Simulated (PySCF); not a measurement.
Gas-phase reaction: CH₂Cl₂ + 2 HCl + C₃H₈ = 4 CH₃Cl

Method: PySCF energies plus ideal-gas RRHO corrections (1 bar). The comparison is the NASA 1993 polynomial table, which mixes measured and estimated data. † marks an energy on the PBE0/def2-TZVP geometry and frequencies; other levels use their own. 6-31G* has spherical d functions here. All species are closed-shell singlets. B3LYP is the form with VWN-RPA correlation. The harmonic model lacks anharmonicity and excited electronic states, which grow with temperature; levels with a mode under 35 cm⁻¹ are left out. Internal rotation in C₃H₈ is treated as a harmonic vibration of one conformer, which makes the entropy rough.

ΔH° and ΔS° at 298 K: table 57 kJ, 23 J/K; B3LYP/6-31G* 6 kJ, 25 J/K; B3LYP/def2-TZVP† 36 kJ, 24 J/K; BLYP/def2-TZVP† 33 kJ, 24 J/K.

**Question.** With the heat capacities included, give log10 K at 500, 1000, 1200, 1400, 1800 K for each.

**Answer.** 
```json
[
 {"T (K)": "500", "table": "-4.9", "B3LYP/6-31G*": "0.5", "B3LYP/def2-TZVP†": "-2.6", "BLYP/def2-TZVP†": "-2.3"},
 {"T (K)": "1000", "table": "-2.2", "B3LYP/6-31G*": "0.5", "B3LYP/def2-TZVP†": "-1.1", "BLYP/def2-TZVP†": "-0.9"},
 {"T (K)": "1200", "table": "-1.8", "B3LYP/6-31G*": "0.5", "B3LYP/def2-TZVP†": "-0.8", "BLYP/def2-TZVP†": "-0.7"},
 {"T (K)": "1400", "table": "-1.6", "B3LYP/6-31G*": "0.4", "B3LYP/def2-TZVP†": "-0.7", "BLYP/def2-TZVP†": "-0.6"},
 {"T (K)": "1800", "table": "-1.2", "B3LYP/6-31G*": "0.4", "B3LYP/def2-TZVP†": "-0.6", "BLYP/def2-TZVP†": "-0.4"}
]
```
Ten kJ in ΔG° is worth 1.04 decades in K at 500 K and 0.29 at 1800 K. Holding ΔH° and ΔS° at their 298 K values would give -0.5 (table), 1.1 (B3LYP/6-31G*), 0.2 (B3LYP/def2-TZVP†) at 1800 K.
